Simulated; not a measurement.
## Lattice dynamics of (MgS)1(CuBr)2 [001] superlattice, started as zinc blende

Wanted: phonon frequencies of (MgS)1(CuBr)2 [001] superlattice, started as zinc blende and what follows from them.

Method: DFT LDA, scalar-relativistic, plane waves, PAW.

Most raw output is cut from this account.

The structure was built from a prototype and need not be the compound's stable phase.

## Step 1: Set-up

Symmetry: Imm2, No. 44, orthorhombic system. Conventional cell: a = 4.007 Å, b = 4.007 Å, c = 17.000 Å, α = 90.00°, β = 90.00°, γ = 90.00°. Nearest to Br lie 4 Cu at 2.45 Å. Nearest to Br lie 2 Cu at 2.45 Å and 2 Mg at 2.45 Å. Nearest to Cu lie 2 S at 2.45 Å and 2 Br at 2.45 Å. Nearest to Cu lie 4 Br at 2.45 Å. Nearest to Mg lie 2 Br at 2.45 Å and 2 S at 2.45 Å. S has 2 Cu at 2.45 Å and 2 Mg at 2.45 Å nearest. Farther neighbours and most contacts between anions are not listed.

Structure file:

```cif
data_structure
_symmetry_space_group_name_H-M 'P 1'
_symmetry_Int_Tables_number 1
_cell_length_a 4.0069
_cell_length_b 4.0069
_cell_length_c 8.9598
_cell_angle_alpha 102.921
_cell_angle_beta 77.079
_cell_angle_gamma 90.000
_cell_volume 136.47
loop_
_atom_site_label
_atom_site_type_symbol
_atom_site_fract_x
_atom_site_fract_y
_atom_site_fract_z
_atom_site_occupancy
Br1 Br 0.75000 0.75000 0.50000 1
Br2 Br 0.08333 0.41667 0.83333 1
Cu3 Cu 0.33333 0.66667 0.33333 1
Cu4 Cu 0.66667 0.33333 0.66667 1
Mg5 Mg 0.00000 0.00000 0.00000 1
S6 S 0.41667 0.08333 0.16667 1
```

## Step 2: Rough relaxation

A rough relaxation comes first, because large forces or stress need no tight tolerances yet.

Input file input.yaml:

```yaml
crystal:
  lattice:
    - [2.83333, 2.83333, 0.0]
    - [-2.83333, 2.83333, 0.0]
    - [2.83333, 0.0, 8.5]
  atoms:
    - { symbol: Br, position: [0.75, 0.75, 0.5] }
    - { symbol: Br, position: [0.083333, 0.416667, 0.833333] }
    - { symbol: Cu, position: [0.333333, 0.666667, 0.333333] }
    - { symbol: Cu, position: [0.666667, 0.333333, 0.666667] }
    - { symbol: Mg, position: [0.0, 0.0, 0.0] }
    - { symbol: S, position: [0.416667, 0.083333, 0.166667] }
kpoints:
  mp_grid: { grid: [6, 6, 6] }
hamiltonian:
  xc: lda
scf:
  occupations: { method: gaussian, width: 0.1 }
output:
  forces: true
  stress: true
  eigenvalues: true
relax:
  adjacent_minimum: "off"
  f_tol: 0.05
  max_steps: 80
  cell: { stress_tol: 0.5 }
```

Started as:

```sh
$ dft run input.yaml --threads 4 --pin off --max-ram 14336MiB --backend cpu --events-out ev --progress --plain --runs-dir out
```

Run time: 50 s. Hardware: 4 threads of Arm Neoverse V2, shared host; peak memory 0.54 GiB; 3.2 min of CPU time.

The steps of the relaxation:

```csv
step,energy less that of the first step (eV),largest force component (eV/Å),pressure (GPa),volume (Å³)
1,0.0000,2.0781,-3.76,136.47
2,-0.5523,0.8973,-1.67,130.02
3,-0.6910,0.3373,1.69,124.23
4,-0.7331,0.1093,0.30,127.25
5,-0.7345,0.1187,-0.06,127.79
6,-0.7369,0.0135,0.02,127.73
7*,-0.7348,0.0135,0.02,127.73
```

Relaxation steps marked * repeat the geometry before them on a plane-wave basis chosen anew for their cell, so energy and pressure can jump there.

The run keeps the 4 symmetry operations that it works with, so distortions that break them were not tested.

```csv
"conventional cell, symmetrised",before,after,change
a (Å),4.007,3.974,-0.8 %
b (Å),4.007,3.974,-0.8 %
c (Å),17.000,16.173,-4.9 %
volume (Å³/atom),22.75,21.29,-6.4 %
```

The atoms that moved most (Å, as changes of fractional coordinates times the final cell):

```csv
atom,dx,dy,dz,length
Mg5,0.000,0.000,0.295,0.295
Cu3,0.000,0.000,-0.289,0.289
S6,0.000,0.000,0.175,0.175
Cu4,0.000,0.000,-0.129,0.129
Br2,0.000,0.000,-0.044,0.044
Br1,0.000,0.000,-0.008,0.008
```

The relaxed structure:

```xyz
6
Lattice="2.8102 2.8102 0.0000 -2.8103 2.8103 0.0000 2.8102 -0.0001 8.0867" Properties=species:S:1:pos:R:3 pbc="T T T"
Br    1.4050    4.2153    4.0353
Br    1.4051    1.4051    6.6949
Cu   -0.0001    2.8102    2.4069
Cu    2.8102    2.8102    5.2626
Mg    0.0000    0.0000    0.2946
S     1.4051    1.4051    1.5224
```

Numbers from this step:

```yaml
pressure: 0.02435 GPa
gap_on_the_k_mesh: 0.9320 eV
volume_per_atom: 21.29 Å³
direct_gap_on_mesh: 0.9320 eV
```

In this step the volume went from 22.75 to 21.29 Å³/atom.

## Step 3: Bringing the structure to rest

The cell and atoms are relaxed, since residual forces and stress would shift the frequencies.

Input file input.yaml:

```yaml
crystal:
  lattice:
    - [2.8101821445, 2.8101821445, 0.0]
    - [-2.8103123574, 2.8103123574, 0.0]
    - [2.810247251, -6.51064e-05, 8.0866702609]
  atoms:
    - { symbol: Br, position: [0.750494522, 0.749505478, 0.4990109561] }
    - { symbol: Br, position: [0.0860506824, 0.4139493176, 0.8278986351] }
    - { symbol: Cu, position: [0.3511830163, 0.6488169837, 0.2976339674] }
    - { symbol: Cu, position: [0.6746131428, 0.3253868572, 0.6507737144] }
    - { symbol: Mg, position: [-0.0182135852, 0.0182135852, 0.0364271704] }
    - { symbol: S, position: [0.4058722217, 0.0941277783, 0.1882555566] }
kpoints:
  mp_grid: { grid: [6, 6, 6] }
hamiltonian:
  xc: lda
scf:
  occupations: { method: gaussian, width: 0.02 }
output:
  forces: true
  stress: true
  eigenvalues: true
  write_density: true
  write_potential: true
  elf: true
  volumetric_format: npy
relax:
  adjacent_minimum: "off"
  f_tol: 0.005
  max_steps: 80
  cell: { stress_tol: 0.05 }
```

It took 26 s on 4 threads; peak memory 0.54 GiB; 1.7 min of CPU time.

Step by step:

```csv
step,energy less that of the first step (eV),largest force component (eV/Å),pressure (GPa),volume (Å³)
1,0.0000,0.0135,0.02,127.73
2,-0.0001,0.0058,0.01,127.76
3,-0.0001,0.0022,0.00,127.79
4*,-0.0001,0.0022,0.00,127.79
```

Relaxation steps marked * repeat the geometry before them on a plane-wave basis chosen anew for their cell, so energy and pressure can jump there.

Forces are held to the 4 operations that the run works with; a distortion that breaks them can't arise in this run.

```csv
"conventional cell, symmetrised",before,after,change
a (Å),3.974,3.974,-0.0 %
b (Å),3.974,3.982,+0.2 %
c (Å),16.173,16.151,-0.1 %
volume (Å³/atom),21.29,21.30,+0.0 %
```

The relaxed structure:

```cif
data_structure
_symmetry_space_group_name_H-M 'P 1'
_symmetry_Int_Tables_number 1
_cell_length_a 3.9824
_cell_length_b 3.9738
_cell_length_c 8.5512
_cell_angle_alpha 103.436
_cell_angle_beta 76.535
_cell_angle_gamma 90.000
_cell_volume 127.79
loop_
_atom_site_label
_atom_site_type_symbol
_atom_site_fract_x
_atom_site_fract_y
_atom_site_fract_z
_atom_site_occupancy
Br1 Br 0.75049 0.74951 0.49903 1
Br2 Br 0.08609 0.41391 0.82783 1
Cu3 Cu 0.35120 0.64880 0.29761 1
Cu4 Cu 0.67454 0.32546 0.65093 1
Mg5 Mg 0.98176 0.01824 0.03647 1
S6 S 0.40593 0.09407 0.18813 1
```

Numbers from this step:

- pressure: -0.001327 GPa
- gap on the k-mesh: 0.9336 eV
- volume per atom: 21.30 Å³
- direct gap on mesh: 0.9336 eV

Electrostatic potential energy in the ac plane of the cell as run, not the conventional one, at fractional y = 0.018, with atoms of Mg within 0.2 Å of it. With pseudopotentials it is smooth inside the atoms' cores, unlike the true potential.

Ten even steps from '0' (-34 eV) to '9' (11 eV), each cell a mean:
```
12578999998753
67789999999887
88899999999998
99999999999999
99999999999999
99999999999999
99999999999999
99999999999999
99999999988999
99999999888899
99999999887889
99999999987889
99999999998899
99999999999999
99999999999999
99999999999999
99988889999999
99874346899999
99841002689999
88851010378888
67873101478765
13787545787510
00478888887400
00378999998610
```
Columns run along a (4.0 Å; values clipped at the 3rd and 97th percentile), rows up along c (8.6 Å). Atoms in or near the plane, at fractional coordinates: Mg at (0.98, 0.04).

Valence density in the ac plane of the cell as run, not the conventional one, at fractional y = 0.018, with atoms of Mg within 0.2 Å of it. It is the smooth field of the valence electrons, not physical close to the nuclei.

Values in e/Å³, 24 rows by 14 columns, each cell a mean:
```
 3  1  0  0  0  0  0  0  0  0  0  0  0  1
 0  0  0  0  0  0  0  0  0  0  0  0  0  0
 0  0  0  0  0  0  0  0  0  0  0  0  0  0
 0  0  0  0  0  0  0  0  0  0  0  0  0  0
 0  0  0  0  0  0  0  0  0  0  0  0  0  0
 0  0  0  0  0  0  0  0  0  0  0  0  0  0
 0  0  0  0  0  0  0  0  0  0  0  0  0  0
 0  0  0  0  0  0  0  0  0  0  0  0  0  0
 0  0  0  0  0  0  0  0  0  0  0  0  0  0
 0  0  0  0  0  0  0  0  0  0  1  0  0  0
 0  0  0  0  0  0  0  0  0  1  1  1  0  0
 0  0  0  0  0  0  0  0  0  0  1  1  0  0
 0  0  0  0  0  0  0  0  0  0  0  0  0  0
 0  0  0  0  0  0  0  0  0  0  0  0  0  0
 0  0  0  0  0  0  0  0  0  0  0  0  0  0
 0  0  0  0  0  0  0  0  0  0  0  0  0  0
 0  0  0  0  0  1  0  0  0  0  0  0  0  0
 0  0  0  1  1  1  1  1  0  0  0  0  0  0
 0  0  0  1  1  1  1  1  1  0  0  0  0  0
 0  0  0  1  1  1  1  1  1  1  0  0  0  0
 0  0  0  1  1  1  1  1  1  1  0  0  0  0
 5  1  0  0  1  1  1  1  1  0  0  0  3  6
19  7  1  0  0  0  0  0  0  0  0  1  7 19
18  8  1  0  0  0  0  0  0  0  0  0  4 13
```
Columns run along a (4.0 Å), rows up along c (8.6 Å). Atoms in or near the plane, at fractional coordinates: Mg at (0.98, 0.04).

ELF in the ac plane of the cell as run, not the conventional one, at fractional y = 0.018, with atoms of Mg within 0.2 Å of it. It is the smooth field of the valence electrons, not physical close to the nuclei.

Values, 24 rows by 14 columns, each cell a mean:
```
0.34 0.30 0.12 0.04 0.11 0.26 0.33 0.36 0.34 0.27 0.13 0.04 0.11 0.27
0.07 0.06 0.05 0.05 0.06 0.08 0.09 0.10 0.09 0.08 0.07 0.06 0.05 0.05
0.18 0.19 0.17 0.14 0.09 0.05 0.03 0.02 0.02 0.03 0.04 0.07 0.12 0.16
0.31 0.33 0.30 0.23 0.14 0.06 0.03 0.02 0.02 0.02 0.03 0.07 0.15 0.23
0.33 0.37 0.36 0.28 0.17 0.08 0.05 0.04 0.04 0.04 0.04 0.06 0.13 0.22
0.25 0.32 0.32 0.26 0.16 0.08 0.06 0.08 0.09 0.09 0.08 0.07 0.08 0.14
0.13 0.18 0.20 0.16 0.10 0.07 0.08 0.12 0.15 0.15 0.14 0.11 0.08 0.08
0.06 0.07 0.08 0.07 0.06 0.07 0.12 0.18 0.21 0.21 0.21 0.19 0.14 0.09
0.08 0.04 0.03 0.03 0.04 0.09 0.17 0.27 0.31 0.32 0.32 0.30 0.25 0.17
0.17 0.07 0.02 0.02 0.04 0.13 0.25 0.40 0.47 0.50 0.50 0.48 0.43 0.33
0.29 0.13 0.04 0.02 0.04 0.13 0.29 0.49 0.60 0.66 0.68 0.66 0.60 0.49
0.35 0.17 0.06 0.03 0.04 0.10 0.23 0.46 0.60 0.69 0.73 0.72 0.66 0.55
0.30 0.15 0.07 0.05 0.05 0.07 0.13 0.30 0.46 0.60 0.66 0.66 0.61 0.50
0.17 0.10 0.08 0.09 0.10 0.09 0.08 0.12 0.22 0.36 0.46 0.48 0.43 0.33
0.07 0.08 0.12 0.17 0.20 0.18 0.14 0.09 0.07 0.10 0.16 0.19 0.17 0.12
0.07 0.14 0.27 0.38 0.43 0.43 0.38 0.26 0.14 0.06 0.04 0.04 0.04 0.04
0.14 0.31 0.53 0.66 0.73 0.75 0.71 0.59 0.43 0.22 0.08 0.03 0.02 0.04
0.27 0.51 0.71 0.80 0.84 0.84 0.83 0.80 0.71 0.52 0.28 0.10 0.04 0.07
0.37 0.64 0.79 0.82 0.73 0.57 0.60 0.77 0.82 0.74 0.55 0.26 0.08 0.10
0.28 0.64 0.83 0.86 0.70 0.32 0.25 0.64 0.84 0.85 0.73 0.36 0.08 0.07
0.11 0.26 0.70 0.88 0.86 0.69 0.58 0.76 0.88 0.87 0.65 0.19 0.09 0.12
0.34 0.21 0.28 0.71 0.88 0.86 0.84 0.86 0.88 0.84 0.43 0.15 0.31 0.37
0.30 0.38 0.18 0.30 0.72 0.83 0.82 0.82 0.83 0.73 0.27 0.18 0.39 0.30
0.31 0.41 0.24 0.08 0.37 0.65 0.68 0.68 0.68 0.56 0.20 0.11 0.36 0.36
```
Columns run along a (4.0 Å), rows up along c (8.6 Å). Atoms in or near the plane, at fractional coordinates: Mg at (0.98, 0.04).

In this step the volume went from 21.29 to 21.30 Å³/atom.

## Step 4: Tight relaxation

Phonons need a cell at rest on their own settings, so the relaxation is repeated with tight tolerances on forces and stress on the k mesh and occupations of the first response run.

Input file input.yaml:

```yaml
crystal:
  lattice:
    - [2.8159530033, 2.8159530033, 0.0]
    - [-2.8098835965, 2.8098835965, 0.0]
    - [2.8129182999, 0.0030347035, 8.0752535562]
  atoms:
    - { symbol: Br, position: [0.7504854246, 0.7495145754, 0.4990291507] }
    - { symbol: Br, position: [0.0860853594, 0.4139146406, 0.8278292812] }
    - { symbol: Cu, position: [0.3511952084, 0.6488047916, 0.2976095833] }
    - { symbol: Cu, position: [0.6745373389, 0.3254626611, 0.6509253222] }
    - { symbol: Mg, position: [-0.0182359013, 0.0182359013, 0.0364718025] }
    - { symbol: S, position: [0.40593257, 0.09406743, 0.18813486] }
kpoints:
  mp_grid: { grid: [8, 8, 8] }
hamiltonian:
  xc: lda
scf:
  occupations: { method: fixed }
output:
  forces: true
  stress: true
  eigenvalues: true
relax:
  adjacent_minimum: "off"
  f_tol: 0.001
  max_steps: 60
  cell: { stress_tol: 0.01 }
```

Run time: 54 s. Hardware: 4 threads; peak memory 0.67 GiB.

Little changed from the start: no atom moved by 0.005 Å and no cell edge by 0.1 %.

Numbers from this step:

```
pressure           : 3.45e-4 GPa
gap on the k-mesh  : 0.9345 eV
direct gap on mesh : 0.9345 eV
```

The largest force component left is 0.24 meV/Å and the pressure is 0.000 GPa, within the tolerances set. The cell now holds 21.30 Å³/atom.

## Step 5: Modes at Γ

The zone centre is the only wavevector solved here; it holds the modes that light can see, as far as symmetry allows. The response to a homogeneous field gives the Born charges and the dielectric tensor, and its change with displacement the Raman tensors.

Input file input.yaml:

```yaml
crystal:
  lattice:
    - [2.8155393277, 2.8155393277, 0.0]
    - [-2.8097277399, 2.8097277399, 0.0]
    - [2.8126335338, 0.002905794, 8.0764769108]
  atoms:
    - { symbol: Br, position: [0.750481615, 0.749518385, 0.4990367699] }
    - { symbol: Br, position: [0.0860827447, 0.4139172553, 0.8278345107] }
    - { symbol: Cu, position: [0.3512139778, 0.6487860222, 0.2975720443] }
    - { symbol: Cu, position: [0.6745301149, 0.3254698851, 0.6509397702] }
    - { symbol: Mg, position: [-0.0182259738, 0.0182259738, 0.0364519475] }
    - { symbol: S, position: [0.4059175214, 0.0940824786, 0.1881649572] }
kpoints:
  mp_grid: { grid: [8, 8, 8] }
hamiltonian:
  xc: lda
scf:
  occupations: { method: fixed }
output:
  eigenvalues: true
phonons:
  method: dfpt
  dielectric: true
  rigid_motions: translations
  raman: true
```

Wall time 63 min (4 threads); peak memory 7.4 GiB.

The run was cut off at the time limit after its SCF cycle had converged; no result of it is taken.

The program's message: “Warning: rende”

## Step 6: Linear response at the zone centre

The zone centre is the only wavevector solved here; it holds the modes that light can see, as far as symmetry allows. No field response is asked.

Edit input.yaml of step 5 so:

```diff
@@ -22,4 +22 @@
   method: dfpt
-  dielectric: true
-  rigid_motions: translations
-  raman: true
```

Run time: 11 min. Hardware: 4 threads; peak memory 3.9 GiB; 41 min of CPU time.

Numbers from this step:

```yaml
sum_rule_residual_before_enforcement: 8.83e-5 eV/Å²
point_group: mm2
highest_optical_mode_at_the_zone_centre_no_lo_to_term: 435.4 cm⁻¹
lowest_optical_zone_centre_mode: 37.33 cm⁻¹
```

Before it was imposed, the acoustic sum rule was missed by 8.8e-5 eV/Å². Small misses are needed for a sound result but don't prove that mesh and cutoff are converged. The lowest optical mode is real, 37.3 cm⁻¹.

## Step 7: Isotope substitution, element Br, natural mass 79.904 amu

An isotope changes the mass and not the force constants, so no new electronic calculation is needed; the shifts show which modes move this element.

The same force constants with the mass of Br changed from 79.904 to 80.916 u (phonopy, no LO-TO term). Both lists are sorted by frequency; levels can cross, so a row need not hold one and the same mode. Modes under 3 cm⁻¹ are left out. Isotope shifts, by row:

```csv
q,rank,natural mass (cm⁻¹),changed mass (cm⁻¹)
0 0 0,4,37.33,37.27
0 0 0,5,39.65,39.56
0 0 0,6,56.41,56.3
0 0 0,7,64.11,64.09
0 0 0,8,102.5,102.1
0 0 0,9,107.6,107.5
0 0 0,10,130.8,130.3
0 0 0,11,138.9,138.3
0 0 0,12,160.3,159.6
0 0 0,13,191.4,191
0 0 0,14,216.1,215.8
0 0 0,15,221,220.3
0 0 0,16,342.7,342.6
0 0 0,17,374.5,374.5
0 0 0,18,435.4,435.4
```

A mode of this element alone would shift by -0.63 %. The highest zone-centre frequency without the field goes from 435.4 to 435.4 cm⁻¹ (+0.0 %). The product of the frequency ratios over all optical modes at Γ is 0.972; the product rule, (m/m′)^(3k/2) (M′/M)^(3/2) with k = 2 such atoms and M the mass of the cell, gives 0.971.

## Step 8: Isotope substitution, element Cu, natural mass 63.546 amu

The same for Cu, from 63.55 to 64.93 u.

A mode of this element alone would shift by -1.07 %. The highest zone-centre frequency without the field goes from 435.4 to 435.4 cm⁻¹ (+0.0 %). The product of the frequency ratios over all optical modes at Γ is 0.949; the product rule, (m/m′)^(3k/2) (M′/M)^(3/2) with k = 2 such atoms and M the mass of the cell, gives 0.949.

## Step 9: Another isotope, element Mg, natural mass 24.305 amu

The same for Mg, from 24.30 to 25.98 u.

The same force constants with the mass of Mg changed from 24.305 to 25.983 u (phonopy, no LO-TO term). Both lists are sorted by frequency; levels can cross, so a row need not hold one and the same mode. Modes under 3 cm⁻¹ are left out. Isotope shifts, by row:

```csv
q,rank,natural mass (cm⁻¹),changed mass (cm⁻¹)
0 0 0,4,37.33,37.32
0 0 0,5,39.65,39.37
0 0 0,6,56.41,56.35
0 0 0,7,64.11,63.53
0 0 0,8,102.5,102.1
0 0 0,9,107.6,107.5
0 0 0,10,130.8,130.6
0 0 0,11,138.9,138.8
0 0 0,12,160.3,160.2
0 0 0,13,191.4,187.1
0 0 0,14,216.1,214
0 0 0,15,221,221
0 0 0,16,342.7,336.1
0 0 0,17,374.5,374.5
0 0 0,18,435.4,427.7
```

A mode of this element alone would shift by -3.28 %. The highest zone-centre frequency without the field goes from 435.4 to 427.7 cm⁻¹ (-1.8 %). The product of the frequency ratios over all optical modes at Γ is 0.911; the product rule, (m/m′)^(3k/2) (M′/M)^(3/2) with k = 1 such atoms and M the mass of the cell, gives 0.911.

## Step 10: Another isotope, element S, natural mass 32.06 amu

The same for S, from 32.06 to 33.97 u.

A mode of this element alone would shift by -2.85 %. The highest zone-centre frequency without the field goes from 435.4 to 429.7 cm⁻¹ (-1.3 %). The product of the frequency ratios over all optical modes at Γ is 0.924; the product rule, (m/m′)^(3k/2) (M′/M)^(3/2) with k = 1 such atoms and M the mass of the cell, gives 0.925.

## Step 11: Summary of results

| Quantity | Value |
| --- | --- |
| space group after relaxation (within 0.01 Å) | Imm2 |
| volume per atom | 21.3 Å³ |
| gap on the k-mesh | 0.935 eV |
| highest optical mode at the zone centre (no LO-TO term) | 435 cm⁻¹ |
| lowest optical zone-centre mode | 37.3 cm⁻¹ |
| imaginary modes at Γ (the only wavevector solved) | none |

What this shows: The structure is stable against zone-centre distortions, since no mode there is imaginary; other wavevectors were not solved, so zone-boundary instabilities are untested. Without the field, the optical modes at Γ span 37 to 435 cm⁻¹. No dispersion was computed. The starting cell was built on a prototype and not taken from a measurement, so the phase need not exist. These are harmonic frequencies at zero temperature: anharmonic shifts, linewidths and thermal expansion are left out.

[Logs are printed without paths, hosts, clocks, repeated set-up lines and the standing remarks that a program may print on its own settings, such as how far it seeks lower states.]

[Hosts, paths, dates, database ids (printed as entryN), source tags and the programs' standing remarks are cut or masked in the printed files.]
